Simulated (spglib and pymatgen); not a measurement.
Space group I4/mmm (No. 139); a = b = 4.213 Å, c = 9.593 Å, α = β = γ = 90.00°

| atom | site | symmetry | x | y | z |
|---|---|---|---|---|---|
| Yb | 2a | 4/mmm | 0.0000 | 0.0000 | 0.0000 |
| Si | 4e | 4mm | 0.0000 | 0.0000 | 0.3689 |
| Os | 4d | -4m2 | 0.0000 | 0.5000 | 0.2500 |

Question: List all atoms of the conventional cell.

Answer: 10 atoms, in fractional coordinates:

```json
[
 {"atom": "Yb", "x": "0.0000", "y": "0.0000", "z": "0.0000"},
 {"atom": "Yb", "x": "0.5000", "y": "0.5000", "z": "0.5000"},
 {"atom": "Si", "x": "0.0000", "y": "0.0000", "z": "0.3689"},
 {"atom": "Si", "x": "0.0000", "y": "0.0000", "z": "0.6311"},
 {"atom": "Si", "x": "0.5000", "y": "0.5000", "z": "0.1311"},
 {"atom": "Si", "x": "0.5000", "y": "0.5000", "z": "0.8689"},
 {"atom": "Os", "x": "0.0000", "y": "0.5000", "z": "0.2500"},
 {"atom": "Os", "x": "0.0000", "y": "0.5000", "z": "0.7500"},
 {"atom": "Os", "x": "0.5000", "y": "0.0000", "z": "0.2500"},
 {"atom": "Os", "x": "0.5000", "y": "0.0000", "z": "0.7500"}
]
```

The structure is the DFT-relaxed one (GGA, GGA+U or r2SCAN) of Materials Project entry mp-567093. Worked out with spglib and pymatgen to 0.01 Å.
